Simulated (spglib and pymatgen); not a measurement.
Space group Pnma (No. 62); a = 7.216 Å, b = 4.460 Å, c = 7.747 Å, α = β = γ = 90.00°

| atom | site | symmetry | x | y | z |
|---|---|---|---|---|---|
| Tb | 4c | .m. | 0.0078 | 0.2500 | 0.6986 |
| Al | 4c | .m. | 0.1740 | 0.2500 | 0.0778 |
| Au | 4c | .m. | 0.2870 | 0.2500 | 0.4063 |

### Question
Which reflections appear in the electron diffraction pattern down [101]?

### Answer
one of each Friedel pair, out to 0.95 1/Å (kinematic intensities, thin crystal, no double diffraction; above 0.5 % of the strongest):

```
hkl      g (1/Å)  d (Å)  I (%)
-------  -------  -----  -----
1 1 -1     0.293  3.407    8.5
1 -1 -1    0.293  3.407    8.5
2 0 -2     0.379  2.640     36
020        0.448  2.230    100
3 0 -3     0.568  1.760    9.9
2 2 -2     0.587  1.704     18
2 -2 -2    0.587  1.704     18
1 3 -1     0.699  1.431    3.9
1 -3 -1    0.699  1.431    3.9
3 2 -3     0.724  1.382    6.3
3 -2 -3    0.724  1.382    6.3
4 1 -4     0.790  1.266    1.4
4 -1 -4    0.790  1.266    1.4
040        0.897  1.115     26
5 0 -5     0.947  1.056     18
```

Structure: Materials Project mp-1095572, relaxed with DFT. Worked out with spglib and pymatgen to 0.01 Å.
